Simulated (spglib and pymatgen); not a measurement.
An unreduced description of a crystal follows.

```
Cs2Te3As
1.0
    5.33111     0.00000    10.13405
    5.33111    -9.58838    10.13405
    5.62068     0.00000   -10.13405
As Cs Te
4 8 12
Direct
  0.40400   0.76968   0.93136
  0.99436   0.26968   0.37714
  0.69662   0.56742   0.87714
  0.10626   0.06742   0.43136
  0.88540   0.07800   0.94986
  0.20430   0.75910   0.44986
  0.70880   0.77659   0.70216
  0.39182   0.56051   0.10634
  0.89632   0.57800   0.35864
  0.67574   0.27659   0.60634
  0.21522   0.25910   0.85864
  0.42488   0.06051   0.20216
  0.74032   0.17201   0.24898
  0.24471   0.44607   0.20944
  0.33026   0.88684   0.29506
  0.85338   0.67201   0.05952
  0.29975   0.39103   0.70944
  0.24724   0.66509   0.74898
  0.83378   0.38684   0.01344
  0.36030   0.16509   0.55952
  0.26684   0.95026   0.79506
  0.77036   0.45026   0.51344
  0.85591   0.89103   0.59906
  0.80087   0.94607   0.09906
```

Q: What is the symmetry of this crystal? Give space group, standard cell and sites.

A: Monoclinic, point group 2/m, Pearson symbol mP24; the primitive cell holds 24 atoms. Sites, in one of the equivalent choices of origin:

Space group P2₁/c (No. 14); a = 10.952 Å, b = 9.588 Å, c = 11.588 Å, α = γ = 90.00°, β = 119.01°

```tsv
atom	site	symmetry	x	y	z
Cs	4e	1	0.2665	0.1080	0.4686
Cs	4e	1	0.7445	0.0906	0.1989
Te	4e	1	0.0018	0.7817	0.3926
Te	4e	1	0.3065	0.0035	0.1513
Te	4e	1	0.5281	0.2775	0.3333
As	4e	1	0.0452	0.8989	0.0723
```

Coordinates from mp-574138 of the Materials Project (computed, not measured). Worked out with spglib and pymatgen to 0.01 Å.
